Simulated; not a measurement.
Step by step: energy of one form of K3NiO2 over another

Consider the energy of one form of K3NiO2 over another. The value is E(A) − E(B), in meV per atom.

A: K3NiO2 (P4₁2₁2), 24 atoms in the cell, the relaxed perfect crystal repeated, atoms not moved again; this is a cell whose start was taken from, or built on, an entry of a structure database, and that this text hasn't matched to a measured one; metallic (partly filled levels) with PBE; spin state with PBE: parallel moments, net moment 4.0 μB a cell.
```
K3NiO2
1.0
    6.08620     0.00000     0.00000
    0.00000     6.08620     0.00000
    0.00000     0.00000    14.24934
Ni O K
4 8 12
Direct
  0.00191   0.00191   0.00000
  0.49809   0.50191   0.25000
  0.99809   0.99809   0.50000
  0.50191   0.49809   0.75000
  0.20835   0.79854   0.99406
  0.70146   0.70835   0.24406
  0.79165   0.20146   0.49406
  0.29854   0.29165   0.74406
  0.70835   0.70146   0.75594
  0.20146   0.79165   0.50594
  0.29165   0.29854   0.25594
  0.79854   0.20835   0.00594
  0.53108   0.53108   0.00000
  0.96892   0.03108   0.25000
  0.46892   0.46892   0.50000
  0.03108   0.96892   0.75000
  0.01401   0.48668   0.87523
  0.01332   0.51401   0.12523
  0.98599   0.51332   0.37523
  0.98668   0.48599   0.62523
  0.51401   0.01332   0.87477
  0.51332   0.98599   0.62477
  0.48599   0.98668   0.37477
  0.48668   0.01401   0.12477
```

B: K3NiO2 (P4₂/mnm), 12 atoms in the cell; this is a cell whose start was taken from, or built on, an entry of a structure database, and that this text hasn't matched to a measured one; metallic (partly filled levels) with PBE; spin state with PBE: parallel moments, net moment 2.0 μB a cell.
```
K3NiO2
1.0
    6.09676     0.00000     0.00000
    0.00000     6.09676     0.00000
    0.00000     0.00000     7.11957
K Ni O
6 2 4
Direct
  0.00000   0.50000   0.25000
  0.00000   0.50000   0.75000
  0.50000   0.00000   0.25000
  0.50000   0.00000   0.75000
  0.00000   0.00000   0.50000
  0.50000   0.50000   0.00000
  0.50000   0.50000   0.50000
  0.00000   0.00000   0.00000
  0.70474   0.70474   0.50000
  0.29526   0.29526   0.50000
  0.79526   0.20474   0.00000
  0.20474   0.79526   0.00000
```

The program with PAW potentials; structures come from PBE relaxations, nuclei static, no net charge. The program runs with its default PAW set. A dispersion term (D3(BJ), or D4 for r2SCAN) was computed beside these levels and is taken off wherever the name lacks it. Space groups of crystals are read within 0.01 Å. The d electrons get no Hubbard U. Spin states are those reached from the starting moments, not proven ground states. Where moments are parallel, another order may lie lower.

Total energies of the cells in eV, at zero smearing width. They compare only within one column; the weights balance every element.

| cell | atoms | weight | PBE |
|---|---|---|---|
| A: K3NiO2 (P4₁2₁2) | 24 | +1 | -46356.34681 |
| B: K3NiO2 (P4₂/mnm) | 12 | −2 | -23178.17297 |

PBE: (-46356.34681) − 2 × (-23178.17297) = -0.001 eV; dividing by 24 atoms gives 0 meV/atom.
